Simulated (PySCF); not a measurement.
Gas-phase reaction: i-Si4H10 + 6 H = 4 SiH4

Energies from PySCF, thermal terms from the rigid-rotor harmonic-oscillator model, ideal gas at 1 bar. † marks an energy on the PBE0/def2-TZVP geometry and frequencies; other levels use their own. CCSD(T) freezes the core. 6-31G* has spherical d functions here. Open shells (unrestricted): H (multiplicity 2); the rest are closed-shell singlets. B3LYP is the form with VWN-RPA correlation. CCSD(T) isn't extrapolated to the basis-set limit. The harmonic model lacks anharmonicity and excited electronic states, which grow with temperature; levels with a mode under 35 cm⁻¹ are left out. Internal rotation in i-Si4H10 is treated as a harmonic vibration of one conformer, which makes the entropy rough.

ΔH° and ΔS° at 298 K: B3LYP/6-31G* -1358 kJ, -280 J/K; B3LYP/def2-TZVP† -1372 kJ, -278 J/K; CCSD(T)/def2-SVP† -1294 kJ, -278 J/K; HF/6-31G* -1070 kJ, -276 J/K.

Question: With the heat capacities included, give log10 K (1 bar) at 500, 800, 1800, 2000, 2500 K from B3LYP/6-31G*, B3LYP/def2-TZVP†, CCSD(T)/def2-SVP†, HF/6-31G*.

Answer: 
| T (K) | B3LYP/6-31G* | B3LYP/def2-TZVP† | CCSD(T)/def2-SVP† | HF/6-31G* |
|---|---|---|---|---|
| 500 | 126.7 | 128.1 | 120.0 | 96.7 |
| 800 | 72.2 | 73.1 | 68.0 | 53.5 |
| 1800 | 20.4 | 20.9 | 18.6 | 12.1 |
| 2000 | 16.2 | 16.6 | 14.6 | 8.7 |
| 2500 | 8.5 | 8.8 | 7.2 | 2.5 |
